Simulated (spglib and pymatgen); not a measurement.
RbCa$_{2}$Ta$_{3}$O$_{10}$ in P4/mmm

```cif
data_Ca2O10RbTa3
_chemical_formula_sum 'Rb1 Ca2 Ta3 O10'
_space_group_name_H-M_alt 'P4/mmm'
_space_group_IT_number 123
_space_group_name_Hall '-P 4 2'
_cell_length_a 3.94142
_cell_length_b 3.94142
_cell_length_c 15.31272
_cell_angle_alpha 90.000
_cell_angle_beta 90.000
_cell_angle_gamma 90.000
loop_
_atom_site_label
_atom_site_type_symbol
_atom_site_symmetry_multiplicity
_atom_site_Wyckoff_symbol
_atom_site_fract_x
_atom_site_fract_y
_atom_site_fract_z
_atom_site_occupancy
Rb1 Rb 1 d 0.50000 0.50000 0.50000 1
Ca1 Ca 2 h 0.50000 0.50000 0.15020 1
Ta1 Ta 1 a 0.00000 0.00000 0.00000 1
Ta2 Ta 2 g 0.00000 0.00000 0.27995 1
O1 O 2 g 0.00000 0.00000 0.39740 1
O2 O 4 i 0.00000 0.50000 0.25264 1
O3 O 2 f 0.00000 0.50000 0.00000 1
O4 O 2 g 0.00000 0.00000 0.12876 1
```

Task: Do the factor-group analysis of the Γ-point phonons.

Result: Point group 4/mmm, 16 atoms in the primitive cell, 48 modes. Γ = 5A1g + B1g + 6Eg + 8A2u + 2B2u + 10Eu. Acoustic: A2u + Eu. IR active: 7A2u + 9Eu. Raman active: 5A1g + B1g + 6Eg. Silent: 2B2u. (Labels as in phonopy's character tables, standard setting.)

Structure: Materials Project mp-6680, relaxed with DFT. (spglib and pymatgen; tolerance 0.01 Å.)
